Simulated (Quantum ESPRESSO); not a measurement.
Worked example: self-consistent single point of a (001) slab of Ag (cut from a parent of space group no. 225; 4 atoms in the cell) in Quantum ESPRESSO

Method: PBE, PSlibrary ultrasoft (PBE) pseudopotentials (plane waves; Quantum ESPRESSO).

Input:

```fortran
&CONTROL
 calculation = 'scf',
 prefix = 'pwscf',
 outdir = './out',
 pseudo_dir = './',
 tprnfor = .true.,
 tefield = .true.,
 dipfield = .true.,
/
&SYSTEM
 ibrav = 6,
 A = 2.8911930000,
 C = 22.1566000000,
 nat = 4,
 ntyp = 1,
 ecutwfc = 50,
 ecutrho = 300,
 occupations = 'smearing',
 smearing = 'fd',
 degauss = 0.0073499,
 edir = 3,
 emaxpos = 0.970,
 eopreg = 0.05,
 eamp = 0.0,
/
&ELECTRONS
 conv_thr = 1.0e-11,
 mixing_beta = 0.3,
 mixing_mode = 'local-TF',
/
ATOMIC_SPECIES
Ag   107.8682  Ag.pbe-n-rrkjus_psl.1.0.0.UPF
ATOMIC_POSITIONS {crystal}
Ag    0.0000000000    0.0000000000    0.4536890000
Ag   -0.5000000000    0.5000000000    0.3610660000
Ag    0.0000000000    0.0000000000    0.6389340000
Ag   -0.5000000000    0.5000000000    0.5463110000
K_POINTS {automatic}
11 11 1  0 0 0
```

Log, with long lists cut:

```
     Presently no symmetry can be used with electric field

     file Ag.pbe-n-rrkjus_psl.1.0.0.UPF: wavefunction(s)  5S renormalized
     G-vector sticks info
     --------------------
     sticks:   dense  smooth     PW     G-vecs:    dense   smooth      PW
     Sum         717     481    145               109595    59789   10121

     bravais-lattice index     =            6
     lattice parameter (alat)  =       5.4636  a.u.
     unit-cell volume          =    1249.8385 (a.u.)^3
     number of atoms/cell      =            4
     number of atomic types    =            1
     number of electrons       =        44.00
     number of Kohn-Sham states=           26
     kinetic-energy cutoff     =      50.0000  Ry
     charge density cutoff     =     300.0000  Ry
     scf convergence threshold =      1.0E-11
     mixing beta               =       0.3000
     number of iterations used =            8  local-TF  mixing
     Exchange-correlation= PBE
                           (   1   4   3   4   0   0   0)

     crystal axes: (cart. coord. in units of alat)
               a(1) = (   1.000000   0.000000   0.000000 )
               a(2) = (   0.000000   1.000000   0.000000 )
               a(3) = (   0.000000   0.000000   7.663480 )

     reciprocal axes: (cart. coord. in units 2 pi/alat)
               b(1) = (  1.000000  0.000000  0.000000 )
               b(2) = (  0.000000  1.000000  0.000000 )
               b(3) = (  0.000000  0.000000  0.130489 )

     ./Ag.pbe-n-rrkjus_psl.1.0.0.UPF
     Pseudo is Ultrasoft + core correction, Zval = 11.0
     Using radial grid of 1237 points,  6 beta functions with:
     Q(r) pseudized with 0 coefficients

     atomic species   valence    mass     pseudopotential
     Ag               11.00   107.86820     Ag( 1.00)

     No symmetry found

   Cartesian axes

     site n.     atom                  positions (alat units)
         1        Ag     tau(   1) = (   0.0000000   0.0000000   3.4768366  )
         2        Ag     tau(   2) = (  -0.5000000   0.5000000   2.7670221  )
         3        Ag     tau(   3) = (   0.0000000   0.0000000   4.8964580  )
         4        Ag     tau(   4) = (  -0.5000000   0.5000000   4.1866435  )

     number of k points=    61  Fermi-Dirac smearing, width (Ry)=  0.0073
                       cart. coord. in units 2pi/alat
        k(    1) = (   0.0000000   0.0000000   0.0000000), wk =   0.0165289
        k(    2) = (   0.0000000   0.0909091   0.0000000), wk =   0.0330579
        k(    3) = (   0.0000000   0.1818182   0.0000000), wk =   0.0330579
   [... 58 lines left out ...]

     Dense  grid:   109595 G-vectors     FFT dimensions: (  32,  32, 240)

     Smooth grid:    59789 G-vectors     FFT dimensions: (  25,  25, 192)

     Initial potential from superposition of free atoms

     starting charge      43.9984, renormalised to      44.0000

     negative rho (up, down):  7.914E-05 0.000E+00

     Adding external electric field

     Computed dipole along edir(3) :
        Dipole               -0.0000 Ry au,         -0.0000 Debye
        Dipole field         -0.0000 Ry au,

        Potential amp.        0.0000 Ry
        Total length         39.7764 bohr

     Self-consistent Calculation

     iteration #  1     ecut=    50.00 Ry     beta= 0.30
     Davidson diagonalization with overlap
     ethr =  1.00E-02,  avg # of iterations =  4.3

     Threshold (ethr) on eigenvalues was too large:
     Diagonalizing with lowered threshold

     Davidson diagonalization with overlap
     ethr =  1.86E-04,  avg # of iterations =  6.0

     negative rho (up, down):  1.683E-07 0.000E+00

     Adding external electric field

     Computed dipole along edir(3) :
        Dipole                0.0005 Ry au,          0.0014 Debye
        Dipole field          0.0000 Ry au,

        Potential amp.       -0.0004 Ry
        Total length         39.7764 bohr

     total energy              =    -337.02512451 Ry
     estimated scf accuracy    <       0.08878700 Ry

     iteration #  2     ecut=    50.00 Ry     beta= 0.30
     Davidson diagonalization with overlap
     ethr =  2.02E-04,  avg # of iterations =  1.2

     Adding external electric field

     Computed dipole along edir(3) :
        Dipole                0.0034 Ry au,          0.0087 Debye
        Dipole field          0.0000 Ry au,

        Potential amp.       -0.0028 Ry
        Total length         39.7764 bohr

     total energy              =    -337.00836945 Ry
     estimated scf accuracy    <       0.06314380 Ry

     iteration #  3     ecut=    50.00 Ry     beta= 0.30
     Davidson diagonalization with overlap
     ethr =  1.44E-04,  avg # of iterations =  2.1

     Adding external electric field

     Computed dipole along edir(3) :
        Dipole                0.0040 Ry au,          0.0102 Debye
        Dipole field          0.0000 Ry au,

        Potential amp.       -0.0032 Ry
        Total length         39.7764 bohr

     total energy              =    -337.01572091 Ry
     estimated scf accuracy    <       0.00758398 Ry

   [... 23 blocks of this kind left out ...]

     iteration # 27     ecut=    50.00 Ry     beta= 0.30
     Davidson diagonalization with overlap
     ethr =  1.21E-13,  avg # of iterations =  1.7

     negative rho (up, down):  1.220E-06 0.000E+00

     Adding external electric field

     Computed dipole along edir(3) :
        Dipole                0.0000 Ry au,          0.0000 Debye
        Dipole field          0.0000 Ry au,

        Potential amp.       -0.0000 Ry
        Total length         39.7764 bohr

     total energy              =    -337.01516773 Ry
     estimated scf accuracy    <          1.0E-11 Ry

     iteration # 28     ecut=    50.00 Ry     beta= 0.30
     Davidson diagonalization with overlap
     ethr =  1.00E-13,  avg # of iterations =  1.0

     negative rho (up, down):  1.299E-06 0.000E+00

     Adding external electric field

     Computed dipole along edir(3) :
        Dipole               -0.0000 Ry au,         -0.0000 Debye
        Dipole field         -0.0000 Ry au,

        Potential amp.        0.0000 Ry
        Total length         39.7764 bohr

     End of self-consistent calculation

          k = 0.0000 0.0000 0.0000 (  7455 PWs)   bands (ev):

    -5.1701  -4.1665  -3.9999  -3.7970  -3.5348  -3.5192  -3.0107  -2.7540
    -2.4582  -2.4582  -1.8691  -1.8691  -1.8301  -1.7531  -1.5414  -1.2438
    -1.1945  -1.1945  -0.9197  -0.8437  -0.7734  -0.7734  -0.5583   1.8835
     3.4102   6.1384

          k = 0.0000 0.0909 0.0000 (  7451 PWs)   bands (ev):

    -5.0094  -4.0753  -3.9110  -3.6931  -3.5089  -3.3795  -2.9541  -2.6920
    -2.4973  -2.4352  -2.0261  -1.9317  -1.8438  -1.7160  -1.5287  -1.4312
    -1.2330  -1.0926  -1.0701  -1.0083  -0.8981  -0.7473  -0.2076   2.1257
     3.7345   6.2949

   [... 59 blocks of this kind left out ...]

     the Fermi energy is     2.0739 ev

!    total energy              =    -337.01516774 Ry
     estimated scf accuracy    <          4.3E-12 Ry
     smearing contrib. (-TS)   =      -0.00299586 Ry
     internal energy E=F+TS    =    -337.01217188 Ry

     The total energy is F=E-TS. E is the sum of the following terms:
     one-electron contribution =   -2325.98064247 Ry
     hartree contribution      =    1194.94795923 Ry
     xc contribution           =     -89.27623354 Ry
     ewald contribution        =     883.29674489 Ry
     electric field correction =       0.00000000 Ry

     convergence has been achieved in  28 iterations

     negative rho (up, down):  1.299E-06 0.000E+00

     Forces acting on atoms (cartesian axes, Ry/au):

     atom    1 type  1   force =    -0.00000000    0.00000001   -0.00580806
     atom    2 type  1   force =    -0.00000000    0.00000000   -0.00395258
     atom    3 type  1   force =    -0.00000001   -0.00000001    0.00395254
     atom    4 type  1   force =     0.00000001   -0.00000000    0.00580810

     Total force =     0.009935     Total SCF correction =     0.000005

   JOB DONE.
```

The run converged in 28 iterations.

The starting cell comes from a database of computed structures (which also holds hypothetical and non-ambient phases and stackings), without a prior relaxation at this level. The slab is cut from that crystal, and its faces are unrelaxed. Its lattice was rescaled in the plane by a random factor within 2.5 % of one.

Cost on one core of a shared machine: roughly 8 min.
